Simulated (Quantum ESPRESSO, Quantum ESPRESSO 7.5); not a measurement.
**Complex bands of KBeBr3 (cubic perovskite type) under compression and tension**

How does squeezing or stretching KBeBr3 (cubic perovskite type) change its quality as a tunnel barrier?

Method: plane-wave DFT, PBE, GBRV ultrasoft pseudopotentials, in Quantum ESPRESSO 7.5.

This is a report of a sequence of runs, with most program output left out.

The structure was built from a prototype and need not be the compound's stable phase.

### 1. Set-up

It takes space group Pm-3m (No. 221, cubic). Conventional cell: a = 4.703 Å, b = 4.703 Å, c = 4.703 Å, α = 90.00°, β = 90.00°, γ = 90.00°. K has 12 Br at 3.33 Å nearest. Br has 2 Be at 2.35 Å and 4 K at 3.33 Å nearest. Be has 6 Br at 2.35 Å nearest. Farther neighbours and most contacts between anions are not listed.

### 2. SCF with pw.x, a = 4.703 Å

pwcond needs a cell whose third axis lies along the current and stands perpendicular to the other two.

a0.scf.in reads:

```
&control
  prefix = 'a0.scf'
  outdir = './out'
  pseudo_dir = './pseudo'
  calculation = 'scf'
  tprnfor = .true.
/
&system
  ibrav = 0
  nat = 5
  ntyp = 3
  ecutwfc = 40
  ecutrho = 200
  occupations = 'fixed'
  nbnd = 21
/
&electrons
  conv_thr = 1e-09
  mixing_beta = 0.6
  electron_maxstep = 120
/
ATOMIC_SPECIES
  K   39.0983  k_pbe_v1.4.uspp.F.UPF
  Br  79.9040  br_pbe_v1.4.uspp.F.UPF
  Be  9.0122  be_pbe_v1.4.uspp.F.UPF
CELL_PARAMETERS angstrom
  4.70300000000000 0.00000000000000 0.00000000000000
  0.00000000000000 4.70300000000000 0.00000000000000
  0.00000000000000 0.00000000000000 4.70300000000000
ATOMIC_POSITIONS crystal
  K   0.000000000000 0.000000000000 0.000000000000
  Br  0.500000000000 0.500000000000 0.000000000000
  Be  0.500000000000 0.500000000000 0.500000000000
  Br  0.500000000000 0.000000000000 0.500000000000
  Br  0.000000000000 0.500000000000 0.500000000000
K_POINTS automatic
  6 6 6 0 0 0
```

Command:

```
$ OMP_NUM_THREADS=1 mpirun -n 4 pw.x -nk 4 -in a0.scf.in > a0.scf.out
```

Run time: 5.2 s. Hardware: 4 MPI ranks of AMD EPYC 9R45, shared host; peak memory 0.42 GiB.

Read from the output:

- free energy: -3076.3069 eV
- valence top, on the run's zero: 6.048 eV
- conduction bottom, on the run's zero: 7.238 eV
- gap by band count: 1.189 eV

### 3. Complex bands with pwcond.x, a = 4.703 Å

ikind = 0 solves one period of the crystal for all kz, real and complex, at each energy and k across. ewind and epsproj trim the two-dimensional plane-wave basis; nz1 sets the subslabs.

a0.cbs.in reads:

```
&inputcond
  outdir = './out'
  prefixl = 'a0.scf'
  band_file = 'a0.cbs'
  ikind = 0
  ewind = 4.0
  epsproj = 1e-05
  nz1 = 7
  energy0 = 5.98
  denergy = -0.23
/
3
  0.00000000 0.00000000 1.00000000
  0.50000000 0.00000000 1.00000000
  0.50000000 0.50000000 1.00000000
31
```

Command:

```
$ OMP_NUM_THREADS=1 mpirun -n 4 pwcond.x -in a0.cbs.in > a0.cbs.out
```

Wall time 2 min (4 MPI ranks); peak memory 0.43 GiB.

Numbers from this step:

```
peak of the smallest κ at the zone centre : 0.211 Å⁻¹
energy of the peak at the zone centre     : 0.23 eV
peak of the smallest κ at (1/2, 0)        : 0.364 Å⁻¹
peak of the smallest κ at (1/2, 1/2)      : 0.235 Å⁻¹
```

K across = (0, 0) in the cell's reciprocal vectors; values within 0.0025 1/Å of each other count once, columns are sorted by size at each energy, a dash where no further value was kept. Im kz of the slowest decaying states against energy, zero at the highest filled level of the SCF mesh:

| energy (eV) | decay 1 (Å⁻¹) | decay 2 (Å⁻¹) | decay 3 (Å⁻¹) |
| --- | --- | --- | --- |
| -0.92 | 0.319 | 0.48 | 0.556 |
| -0.69 | 0.091 | 0.164 | 0.359 |
| -0.23 | 0.185 | 0.309 | 0.409 |
| 0.00 | 0.204 | 0.343 | 0.424 |
| 0.46 | 0.207 | 0.386 | 0.428 |
| 0.69 | 0.187 | 0.401 | 0.413 |
| 1.15 | 0.059 | 0.394 | 0.42 |
| 1.38 | 0.388 | 0.425 | 0.452 |
| 1.61 | 0.382 | 0.428 | 0.449 |
| 2.07 | 0.371 | 0.429 | 0.438 |
| 2.30 | 0.364 | 0.427 | 0.431 |
| 2.76 | 0.347 | 0.411 | 0.417 |
| 2.99 | 0.336 | 0.399 | 0.41 |
| 3.45 | 0.308 | 0.369 | 0.391 |
| 3.68 | 0.29 | 0.351 | 0.379 |
| 3.91 | 0.27 | 0.33 | 0.365 |
| 4.37 | 0.216 | 0.28 | 0.331 |
| 4.60 | 0.008 | 0.179 | 0.248 |
| 5.06 | 0.158 | 0.226 | 0.257 |
| 5.29 | 0.072 | 0.098 | 0.223 |
| 5.75 | 0.117 | 0.223 | 0.739 |
| 5.98 | 0.726 | 1.34 | 1.56 |

K across = (1/2, 0) in the cell's reciprocal vectors; values within 0.0025 1/Å of each other count once, columns are sorted by size at each energy, a dash where no further value was kept. Im kz of the slowest decaying states against energy, zero at the highest filled level of the SCF mesh:

| energy (eV) | decay 1 (Å⁻¹) | decay 2 (Å⁻¹) | decay 3 (Å⁻¹) |
| --- | --- | --- | --- |
| -0.92 | 0.183 | 0.193 | 0.323 |
| -0.69 | 0.234 | 0.256 | 0.4 |
| -0.23 | 0.29 | 0.335 | 0.48 |
| 0.00 | 0.09 | 0.308 | 0.363 |
| 0.46 | 0.253 | 0.333 | 0.403 |
| 0.69 | 0.297 | 0.343 | 0.418 |
| 1.15 | 0.356 | 0.359 | 0.44 |
| 1.38 | 0.36 | 0.381 | 0.448 |
| 1.61 | 0.362 | 0.399 | 0.454 |
| 2.07 | 0.364 | 0.423 | 0.461 |
| 2.30 | 0.363 | 0.429 | 0.463 |
| 2.76 | 0.358 | 0.431 | 0.462 |
| 2.99 | 0.354 | 0.425 | 0.46 |
| 3.45 | 0.342 | 0.399 | 0.452 |
| 3.68 | 0.334 | 0.376 | 0.446 |
| 3.91 | 0.324 | 0.344 | 0.426 |
| 4.37 | 0.218 | 0.292 | 0.316 |
| 4.60 | 0.202 | 0.372 | 0.412 |
| 5.06 | 0.244 | 0.274 | 0.388 |
| 5.29 | 0.253 | 0.28 | 0.373 |
| 5.75 | 0.205 | 0.304 | 0.322 |
| 5.98 | 0.173 | 0.288 | 0.304 |

K across = (1/2, 1/2) in the cell's reciprocal vectors; values within 0.0025 1/Å of each other count once, columns are sorted by size at each energy, a dash where no further value was kept. The Im kz of the slowest decaying states by energy, zero at the highest filled level of the SCF mesh:

| energy (eV) | decay 1 (Å⁻¹) | decay 2 (Å⁻¹) | decay 3 (Å⁻¹) |
| --- | --- | --- | --- |
| -0.92 | 0.092 | 0.612 | 0.622 |
| -0.69 | 0.134 | 0.614 | 0.77 |
| -0.23 | 0.183 | 0.569 | 0.613 |
| 0.00 | 0.012 | 0.047 | 0.199 |
| 0.46 | 0.211 | 0.221 | 0.603 |
| 0.69 | 0.228 | 0.25 | 0.597 |
| 1.15 | 0.235 | 0.302 | 0.581 |
| 1.38 | 0.235 | 0.318 | 0.571 |
| 1.61 | 0.234 | 0.33 | 0.56 |
| 2.07 | 0.226 | 0.34 | 0.535 |
| 2.30 | 0.219 | 0.339 | 0.52 |
| 2.76 | 0.197 | 0.323 | 0.485 |
| 2.99 | 0.182 | 0.308 | 0.465 |
| 3.45 | 0.138 | 0.249 | 0.419 |
| 3.68 | 0.103 | 0.194 | 0.392 |
| 3.91 | 0.035 | 0.069 | 0.362 |
| 4.37 | 0.288 | 0.507 | 0.847 |
| 4.60 | 0.175 | 0.24 | 0.393 |
| 5.06 | 0.059 | 0.396 | 0.807 |
| 5.29 | 0.414 | 0.78 | 0.791 |
| 5.75 | 0.433 | 0.708 | 0.724 |
| 5.98 | 0.437 | 0.651 | 0.667 |

### 4. SCF with pw.x, a = 4.853 Å

a1.scf.in, as its differences from the input of step 2:

```diff
@@ -1,3 +1,3 @@
 &control
-  prefix = 'a0.scf'
+  prefix = 'a1.scf'
   outdir = './out'
@@ -26,5 +26,5 @@
 CELL_PARAMETERS angstrom
-  4.70300000000000 0.00000000000000 0.00000000000000
-  0.00000000000000 4.70300000000000 0.00000000000000
-  0.00000000000000 0.00000000000000 4.70300000000000
+  4.85300000000000 0.00000000000000 0.00000000000000
+  0.00000000000000 4.85300000000000 0.00000000000000
+  0.00000000000000 0.00000000000000 4.85300000000000
 ATOMIC_POSITIONS crystal
```

Command:

```
$ OMP_NUM_THREADS=1 mpirun -n 4 pw.x -nk 4 -in a1.scf.in > a1.scf.out
```

It took 5.4 s on 4 MPI ranks; peak memory 0.44 GiB.

Numbers from this step:

* free energy: -3076.7628 eV
* valence top, on the run's zero: 4.852 eV
* conduction bottom, on the run's zero: 5.968 eV
* gap by band count: 1.117 eV

### 5. Complex bands with pwcond.x, a = 4.853 Å

a1.cbs.in, as its differences from the input of step 3:

```diff
@@ -2,4 +2,4 @@
   outdir = './out'
-  prefixl = 'a0.scf'
-  band_file = 'a0.cbs'
+  prefixl = 'a1.scf'
+  band_file = 'a1.cbs'
   ikind = 0
```

Command:

```
$ OMP_NUM_THREADS=1 mpirun -n 4 pwcond.x -in a1.cbs.in > a1.cbs.out
```

Run time: 2.5 min. Hardware: 4 MPI ranks; peak memory 0.45 GiB; 10 min of CPU time.

Numbers from this step:

```
peak of the smallest κ at the zone centre : 0.191 Å⁻¹
peak of the smallest κ at (1/2, 0)        : 0.404 Å⁻¹
peak of the smallest κ at (1/2, 1/2)      : 0.245 Å⁻¹
```

K across = (0, 0) in the cell's reciprocal vectors; values within 0.0025 1/Å of each other count once, columns are sorted by size at each energy, a dash where no further value was kept. The Im kz of the slowest decaying states by energy, zero at the highest filled level of the SCF mesh:

| energy (eV) | decay 1 (Å⁻¹) | decay 2 (Å⁻¹) | decay 3 (Å⁻¹) |
| --- | --- | --- | --- |
| -0.92 | 0.285 | 0.414 | 0.562 |
| -0.69 | 0.043 | 0.087 | 0.346 |
| -0.46 | 0.129 | 0.244 | 0.387 |
| -0.23 | 0.166 | 0.307 | 0.415 |
| 0.00 | 0.185 | 0.348 | 0.436 |
| 0.23 | 0.191 | 0.377 | 0.451 |
| 0.46 | 0.184 | 0.399 | 0.449 |
| 0.69 | 0.162 | 0.416 | 0.435 |
| 0.92 | 0.118 | 0.423 | 0.43 |
| 1.15 | 0.413 | 0.44 | 0.477 |
| 1.38 | 0.404 | 0.447 | 0.477 |
| 1.61 | 0.396 | 0.452 | 0.476 |
| 1.84 | 0.388 | 0.455 | 0.472 |
| 2.07 | 0.38 | 0.456 | 0.468 |
| 2.30 | 0.37 | 0.455 | 0.461 |
| 2.53 | 0.359 | 0.452 | 0.721 |
| 2.76 | 0.347 | 0.443 | 0.448 |
| 2.99 | 0.333 | 0.432 | 0.443 |
| 3.22 | 0.316 | 0.42 | 0.435 |
| 3.45 | 0.297 | 0.405 | 0.427 |
| 3.68 | 0.275 | 0.389 | 0.416 |
| 3.91 | 0.248 | 0.371 | 0.404 |
| 4.14 | 0.216 | 0.35 | 0.39 |
| 4.37 | 0.026 | 0.173 | 0.326 |
| 4.60 | 0.028 | 0.11 | 0.299 |
| 4.83 | 0.268 | 0.335 | 0.378 |
| 5.06 | 0.23 | 0.311 | 0.321 |
| 5.29 | 0.181 | 0.249 | 0.283 |
| 5.52 | 0.108 | 0.146 | 0.249 |
| 5.75 | 0.208 | 0.383 | 0.781 |
| 5.98 | 0.153 | 0.279 | 0.769 |

### 6. SCF with pw.x, a = 5.003 Å

a2.scf.in, as its differences from the input of step 4:

```diff
@@ -1,3 +1,3 @@
 &control
-  prefix = 'a1.scf'
+  prefix = 'a2.scf'
   outdir = './out'
@@ -26,5 +26,5 @@
 CELL_PARAMETERS angstrom
-  4.85300000000000 0.00000000000000 0.00000000000000
-  0.00000000000000 4.85300000000000 0.00000000000000
-  0.00000000000000 0.00000000000000 4.85300000000000
+  5.00300000000000 0.00000000000000 0.00000000000000
+  0.00000000000000 5.00300000000000 0.00000000000000
+  0.00000000000000 0.00000000000000 5.00300000000000
 ATOMIC_POSITIONS crystal
```

Command:

```
$ OMP_NUM_THREADS=1 mpirun -n 4 pw.x -nk 4 -in a2.scf.in > a2.scf.out
```

The job ended after 6.2 s (4 MPI ranks; peak memory 0.46 GiB; 24 s of CPU time).

Read from the output:

* free energy: -3076.9173 eV
* valence top, on the run's zero: 3.806 eV
* conduction bottom, on the run's zero: 4.795 eV
* gap by band count: 0.9885 eV

The run needed 9 iterations to bring the estimated error under 1e-09 Ry.

### 7. Complex band structure, a = 5.003 Å

a2.cbs.in, as its differences from the input of step 5:

```diff
@@ -2,4 +2,4 @@
   outdir = './out'
-  prefixl = 'a1.scf'
-  band_file = 'a1.cbs'
+  prefixl = 'a2.scf'
+  band_file = 'a2.cbs'
   ikind = 0
```

Command:

```
$ OMP_NUM_THREADS=1 mpirun -n 4 pwcond.x -in a2.cbs.in > a2.cbs.out
```

Elapsed: 2.9 min, on 4 MPI ranks; peak memory 0.45 GiB.

Read from the output:

```
peak of the smallest κ at the zone centre : 0.17 Å⁻¹
peak of the smallest κ at (1/2, 0)        : 0.447 Å⁻¹
peak of the smallest κ at (1/2, 1/2)      : 0.254 Å⁻¹
```

K across = (0, 0) in the cell's reciprocal vectors; values within 0.0025 1/Å of each other count once, columns are sorted by size at each energy, a dash where no further value was kept. Table of Im kz of the slowest decaying states by energy, zero at the highest filled level of the SCF mesh:

| energy (eV) | decay 1 (Å⁻¹) | decay 2 (Å⁻¹) | decay 3 (Å⁻¹) |
| --- | --- | --- | --- |
| -0.92 | 0.221 | 0.261 | 0.283 |
| -0.69 | 0.323 | 0.522 | 0.544 |
| -0.23 | 0.148 | 0.304 | 0.418 |
| 0.00 | 0.167 | 0.352 | 0.445 |
| 0.46 | 0.159 | 0.411 | 0.464 |
| 0.69 | 0.13 | 0.431 | 0.451 |
| 1.15 | 0.43 | 0.458 | 0.499 |
| 1.38 | 0.421 | 0.467 | 0.5 |
| 1.61 | 0.412 | 0.474 | 0.5 |
| 2.07 | 0.391 | 0.48 | 0.493 |
| 2.30 | 0.38 | 0.481 | 0.488 |
| 2.76 | 0.352 | 0.472 | 0.476 |
| 2.99 | 0.335 | 0.461 | 0.472 |
| 3.45 | 0.292 | 0.436 | 0.458 |
| 3.68 | 0.265 | 0.421 | 0.449 |
| 3.91 | 0.232 | 0.404 | 0.438 |
| 4.37 | 0.051 | 0.13 | 0.363 |
| 4.60 | 0.042 | 0.339 | 0.395 |
| 5.06 | 0.278 | 0.354 | 0.384 |
| 5.29 | 0.239 | 0.327 | 0.33 |
| 5.75 | 0.114 | 0.154 | 0.267 |
| 5.98 | 0.007 | 0.225 | 0.395 |

K across = (1/2, 0) in the cell's reciprocal vectors; values within 0.0025 1/Å of each other count once, columns are sorted by size at each energy, a dash where no further value was kept. Table of Im kz of the slowest decaying states by energy, zero at the highest filled level of the SCF mesh:

| energy (eV) | decay 1 (Å⁻¹) | decay 2 (Å⁻¹) | decay 3 (Å⁻¹) |
| --- | --- | --- | --- |
| -0.92 | 0.141 | 0.616 | 0.712 |
| -0.69 | 0.186 | 0.236 | 0.287 |
| -0.23 | 0.306 | 0.324 | 0.441 |
| 0.00 | 0.078 | 0.329 | 0.365 |
| 0.46 | 0.277 | 0.362 | 0.422 |
| 0.69 | 0.327 | 0.374 | 0.443 |
| 1.15 | 0.394 | 0.473 | 0.551 |
| 1.38 | 0.402 | 0.417 | 0.485 |
| 1.61 | 0.41 | 0.435 | 0.494 |
| 2.07 | 0.423 | 0.456 | 0.506 |
| 2.30 | 0.429 | 0.46 | 0.51 |
| 2.76 | 0.447 | 0.455 | 0.513 |
| 2.99 | 0.446 | 0.463 | 0.512 |
| 3.45 | 0.41 | 0.471 | 0.508 |
| 3.68 | 0.375 | 0.382 | 0.504 |
| 3.91 | 0.045 | 0.343 | 0.48 |
| 4.37 | 0.192 | 0.393 | 0.465 |
| 4.60 | 0.082 | 0.324 | 0.444 |
| 5.06 | 0.132 | 0.268 | 0.397 |
| 5.29 | 0.123 | 0.301 | 0.369 |
| 5.75 | 0.05 | 0.304 | 0.319 |
| 5.98 | 0.262 | 0.317 | 0.398 |

K across = (1/2, 1/2) in the cell's reciprocal vectors; values within 0.0025 1/Å of each other count once, columns are sorted by size at each energy, a dash where no further value was kept. The Im kz of the slowest decaying states by energy, zero at the highest filled level of the SCF mesh:

| energy (eV) | decay 1 (Å⁻¹) | decay 2 (Å⁻¹) | decay 3 (Å⁻¹) |
| --- | --- | --- | --- |
| -0.92 | 0.043 | 0.383 | 0.621 |
| -0.69 | 0.12 | 0.627 | 0.744 |
| -0.46 | 0.159 | 0.632 | 0.823 |
| -0.23 | 0.186 | 0.634 | 0.66 |
| 0.00 | 0.013 | 0.05 | 0.207 |
| 0.23 | 0.174 | 0.222 | 0.634 |
| 0.46 | 0.234 | 0.237 | 0.631 |
| 0.69 | 0.243 | 0.28 | 0.627 |
| 0.92 | 0.249 | 0.311 | 0.621 |
| 1.15 | 0.253 | 0.334 | 0.614 |
| 1.38 | 0.254 | 0.351 | 0.605 |
| 1.61 | 0.253 | 0.362 | 0.596 |
| 1.84 | 0.25 | 0.369 | 0.584 |
| 2.07 | 0.245 | 0.37 | 0.572 |
| 2.30 | 0.238 | 0.367 | 0.558 |
| 2.76 | 0.214 | 0.346 | 0.525 |
| 2.99 | 0.197 | 0.326 | 0.506 |
| 3.22 | 0.176 | 0.297 | 0.486 |
| 3.45 | 0.146 | 0.255 | 0.463 |
| 3.68 | 0.104 | 0.187 | 0.438 |
| 3.91 | 0.41 | 0.642 | 0.908 |
| 4.14 | 0.379 | 0.605 | 0.898 |
| 4.37 | 0.343 | 0.562 | 0.875 |
| 4.60 | 0.189 | 0.302 | 0.501 |
| 4.83 | 0.252 | 0.396 | 0.774 |
| 5.06 | 0.187 | 0.419 | 0.717 |
| 5.29 | 0.074 | 0.432 | 0.655 |
| 5.52 | 0.438 | 0.584 | 0.797 |
| 5.75 | 0.441 | 0.497 | 0.767 |
| 5.98 | 0.229 | 0.345 | 0.44 |

### 8. Self-consistent run, a = 5.153 Å

a3.scf.in, as its differences from the input of step 6:

```diff
@@ -1,3 +1,3 @@
 &control
-  prefix = 'a2.scf'
+  prefix = 'a3.scf'
   outdir = './out'
@@ -26,5 +26,5 @@
 CELL_PARAMETERS angstrom
-  5.00300000000000 0.00000000000000 0.00000000000000
-  0.00000000000000 5.00300000000000 0.00000000000000
-  0.00000000000000 0.00000000000000 5.00300000000000
+  5.15300000000000 0.00000000000000 0.00000000000000
+  0.00000000000000 5.15300000000000 0.00000000000000
+  0.00000000000000 0.00000000000000 5.15300000000000
 ATOMIC_POSITIONS crystal
```

Command:

```
$ OMP_NUM_THREADS=1 mpirun -n 4 pw.x -nk 4 -in a3.scf.in > a3.scf.out
```

Run time: 6.2 s. Hardware: 4 MPI ranks; peak memory 0.48 GiB; 24 s of CPU time.

Read from the output:

| Item | Value |
| --- | --- |
| free energy | -3076.8488 eV |
| valence top, on the run's zero | 2.891 eV |
| conduction bottom, on the run's zero | 3.721 eV |
| gap by band count | 0.8294 eV |

### 9. Complex band structure, a = 5.153 Å

a3.cbs.in, as its differences from the input of step 7:

```diff
@@ -2,4 +2,4 @@
   outdir = './out'
-  prefixl = 'a2.scf'
-  band_file = 'a2.cbs'
+  prefixl = 'a3.scf'
+  band_file = 'a3.cbs'
   ikind = 0
```

Command:

```
$ OMP_NUM_THREADS=1 mpirun -n 4 pwcond.x -in a3.cbs.in > a3.cbs.out
```

It took 3.2 min on 4 MPI ranks; peak memory 0.47 GiB.

This step gave:

```
peak of the smallest κ at the zone centre : 0.149 Å⁻¹
energy of the peak at the zone centre     : 0 eV
peak of the smallest κ at (1/2, 0)        : 0.473 Å⁻¹
peak of the smallest κ at (1/2, 1/2)      : 0.264 Å⁻¹
```

[end of part 1 of 2]

[Logs are printed without paths, hosts, clocks, repeated set-up lines and the standing remarks that a program may print on its own settings, such as how far it seeks lower states.]

[Hosts, paths, dates, database ids (printed as entryN), source tags and the programs' standing remarks are cut or masked in the printed files.]

[Maps of the electrostatic potential energy from the unnamed code leave out the sawtooth potential of an applied field or a dipole correction, so their vacuum need not be flat; planar profiles and work functions include it.]
